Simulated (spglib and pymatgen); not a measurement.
```yaml
crystal:
  lattice:
    - [5.65374, 3.26419, 6.94580]
    - [-5.65374, 3.26419, 6.94580]
    - [0.00000, -6.52838, 6.94580]
  atoms:
    - { symbol: Cs, position: [0.50000, 0.50000, 0.50000] }
    - { symbol: Er, position: [0.02885, 0.26511, 0.91187] }
    - { symbol: Er, position: [0.97115, 0.73489, 0.08813] }
    - { symbol: Er, position: [0.91187, 0.02885, 0.26511] }
    - { symbol: Er, position: [0.08813, 0.97115, 0.73489] }
    - { symbol: Er, position: [0.26511, 0.91187, 0.02885] }
    - { symbol: Er, position: [0.73489, 0.08813, 0.97115] }
    - { symbol: C, position: [0.00000, 0.00000, 0.00000] }
    - { symbol: I, position: [0.58043, 0.14465, 0.28122] }
    - { symbol: I, position: [0.41957, 0.85535, 0.71878] }
    - { symbol: I, position: [0.28122, 0.58043, 0.14465] }
    - { symbol: I, position: [0.71878, 0.41957, 0.85535] }
    - { symbol: I, position: [0.14465, 0.28122, 0.58043] }
    - { symbol: I, position: [0.85535, 0.71878, 0.41957] }
    - { symbol: I, position: [0.78844, 0.06868, 0.63995] }
    - { symbol: I, position: [0.21156, 0.93132, 0.36005] }
    - { symbol: I, position: [0.63995, 0.78844, 0.06868] }
    - { symbol: I, position: [0.36005, 0.21156, 0.93132] }
    - { symbol: I, position: [0.06868, 0.63995, 0.78844] }
    - { symbol: I, position: [0.93132, 0.36005, 0.21156] }
```

Q: Give the reciprocal lattice vectors (with 2π) and the volume of the Brillouin zone.

A: rows in 1/Å:
```
 0.5557   0.3208   0.3015
-0.5557   0.3208   0.3015
 0.0000  -0.6416   0.3015
```

Zone volume 0.3225 Å⁻³.

Q: How many irreducible k-points remain of a Γ-centred 5×5×5 mesh, with time reversal?

A: 23 of 125.

Q: Give a standard band path and its points in this reciprocal basis.

A: This is not unique; one that fits is the path of Hinuma et al. (seekpath, lattice type hR1): Γ–T, T–H_2, H_0–L, L–Γ, Γ–S_0, S_2–F, F–Γ.

```tsv
point	k1	k2	k3
Γ	0.0000	0.0000	0.0000
T	0.5000	0.5000	0.5000
H_2	0.6861	0.3139	0.5000
H_0	0.5000	-0.3139	0.3139
L	0.5000	0.0000	0.0000
S_0	0.4070	-0.4070	0.0000
S_2	0.5930	0.0000	0.4070
F	0.5000	0.0000	0.5000
```

The structure is the DFT-relaxed one (GGA, GGA+U or r2SCAN) of Materials Project entry mp-23118. By spglib and pymatgen, symprec 0.01 Å.
